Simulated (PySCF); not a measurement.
Gas-phase reaction: BH₂ + CH₂ + C₂H₅ → B(CH₃)₃

Computed with PySCF and rigid-rotor harmonic-oscillator thermochemistry at 1 bar. † marks an energy on the PBE0/def2-TZVP geometry and frequencies; other levels use their own. 6-31G* has spherical d functions here. Open shells (unrestricted): BH₂ (multiplicity 2), CH₂ (multiplicity 3), C₂H₅ (multiplicity 2); the rest are closed-shell singlets. B3LYP is the form with VWN-RPA correlation.

B3LYP/6-31G* gives ΔH°(298 K) = -922 kJ.

What do B3LYP/def2-TZVP†, ωB97X-V/def2-TZVP†, HF/6-31G* give?

B3LYP/def2-TZVP†: -910 kJ; ωB97X-V/def2-TZVP†: -963 kJ; HF/6-31G*: -674 kJ. For scale, ΔH°(298 K) is -922 kJ at this level, -964 kJ at ωB97M-V/def2-TZVP†, and runs from -1094 to -667 kJ over the 18 levels computed († marks an energy on the PBE0/def2-TZVP geometry).
